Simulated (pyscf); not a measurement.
## Four-centre exchange: H₂N–SiH(NH₂)–I + H₂S -> H₂N–Si(NH₂)(SH)–I + H₂

Gas phase, singlet surface, charge 0. Bonds broken: Si1–H5, S10–H11. Bonds formed: Si1–S10, H5–H11. PySCF, gas phase, ωB97X-D3(BJ)/def2-SVP geometries.

Transition state (Å):

```xyz
12

Si    -0.5097     0.2743     0.3701
I      0.7356     1.8173     1.8638
N      0.0076    -0.7262    -0.9124
N     -1.3457     1.5074    -0.5184
H      0.0691    -0.9206     1.3925
H     -0.0104    -0.3769    -1.8644
H      0.5560    -1.5676    -0.7882
H     -2.1481     1.2186    -1.0731
H     -1.5334     2.3905    -0.0557
S     -2.4883    -0.6852     1.5516
H     -0.9654    -1.0863     1.6465
H     -2.3569     0.2096     2.5519
```

One imaginary mode, 1260i cm⁻¹; descent along it reached the two sides named.

| bond | change | reactant side (Å) | saddle | product side |
|---|---|---|---|---|
| Si1–H5 | breaks | 1.486 | 1.676 | 3.9 |
| S10–H11 | breaks | 1.347 | 1.578 | 3.0 |
| Si1–S10 | forms | 3.8 | 2.496 | 2.141 |
| H5–H11 | forms | 4.1 | 1.078 | 0.762 |

Electronic energies relative to the separated reactants (eV):

| level | barrier | reaction energy | reverse barrier |
|---|---|---|---|
| ωB97X-D3(BJ)/def2-TZVP | 1.84 | -0.62 | 2.47 |
| PBE/def2-TZVP | 1.53 | -0.47 | 2.01 |
| r²SCAN/def2-TZVP | 1.63 | -0.54 | 2.17 |
| B3LYP-D3(BJ)/def2-TZVP | 1.82 | -0.50 | 2.32 |
| PBE0-D3(BJ)/def2-TZVP | 1.63 | -0.53 | 2.16 |
| M06-2X/def2-TZVP | 1.94 | -0.52 | 2.46 |
| ωB97M-D3(BJ)/def2-TZVP | 1.92 | -0.46 | 2.38 |
| HF/def2-TZVP | 3.06 | -0.17 | 3.23 |

With ωB97M-D3(BJ)/def2-TZVP energies and thermal terms (ideal gas, 1 atm, RRHO with modes under 100 cm⁻¹ raised to 100, one conformer, R ln 2 for chiral ones without a mode under 150 cm⁻¹), in eV:

| T (K) | ΔH‡ | ΔG‡ | ΔH | ΔG |
|---|---|---|---|---|
| 298 | 1.88 | 2.41 | -0.52 | -0.39 |
| 600 | 1.89 | 2.94 | -0.47 | -0.28 |
| 900 | 1.92 | 3.46 | -0.43 | -0.20 |
| 1200 | 1.96 | 3.97 | -0.40 | -0.13 |

The same reactants have a lower exit, to H₂N–SiH(NH₂)–SH + HI (barrier +0.84 eV at ωB97M-D3(BJ)/def2-TZVP, against +1.92 eV here). This is the saddle that the search found; another between the same sides may lie lower. Elements past Kr carry the def2 core potentials, without spin-orbit coupling.
